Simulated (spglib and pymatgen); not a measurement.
Film: ZrCu5, F-43m (No. 216), a = b = c = 6.8231 Å, α = β = γ = 90.00°.

Substrate: Ge, Fd-3m, origin choice 1 (No. 227), a = b = c = 5.6749 Å, α = β = γ = 90.00°; face (110).

Find a small coincidence cell for low-index faces of ZrCu5 on Ge (110), and its misfit.

This is not unique; one that fits is lattice matching after Zur and McGill, cells up to 250 Å², about 3 % in length and 1 % in angle, strain as put on the film; geometry alone, chemistry at the interface ignored.

```
film face  film meshes  substrate meshes  area (Å²)  side 1 (Å)  side 2 (Å)  angle (°)  strain 1 (%)  strain 2 (%)
---------  -----------  ----------------  ---------  ----------  ----------  ---------  ------------  ------------
(001)               10                10      227.7       13.31       17.49       78.0          -2.5          +0.5
(110)                2                 3       68.3        6.95        9.83       90.0          +1.9          +1.9
(111)             none                 –          –           –           –          –             –             –
(211)             none                 –          –           –           –          –             –             –
```

Ge: The structure is the DFT-relaxed one (GGA, GGA+U or r2SCAN) of Materials Project entry mp-32.

Coordinates from mp-30603 of the Materials Project (computed, not measured). By spglib and pymatgen, symprec 0.01 Å.
